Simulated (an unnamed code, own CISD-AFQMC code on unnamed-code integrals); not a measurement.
C2H2S, SMILES `C=C=S` (charge 0, multiplicity 1).

Cartesian coordinates (Å):
SMILES: C=C=S
```xyz
5

C     -0.6111     0.0059    -0.0090
C      0.6917    -0.0067     0.0101
S      2.2424    -0.0217     0.0329
H     -1.1524     0.9446    -0.0201
H     -1.1705    -0.9221    -0.0140
```
Charge 0, multiplicity 1.

Frozen-core energies in cc-pVTZ from the unnamed code at a geometry from PBE0-D3(BJ)/def2-TZVP; the HF reference has <S^2> = 0.00 and the T1 diagnostic is 0.017.

| level | energy (Ha) | difference from CCSDT(Q) (mHa) |
|---|---|---|
| HF | -474.41886 | 534.41 |
| MP2 | -474.89995 | 53.33 |
| CCSD | -474.92231 | 30.97 |
| CCSD(T) | -474.95064 | 2.64 |
| CCSDT | -474.95123 | 2.05 |
| phaseless AFQMC, CISD trial (own CISD-AFQMC code on the unnamed code integrals; ±0.40 mHa) | -474.95210 | 1.18 |
| CCSDT(Q) | -474.95328 | 0.00 |
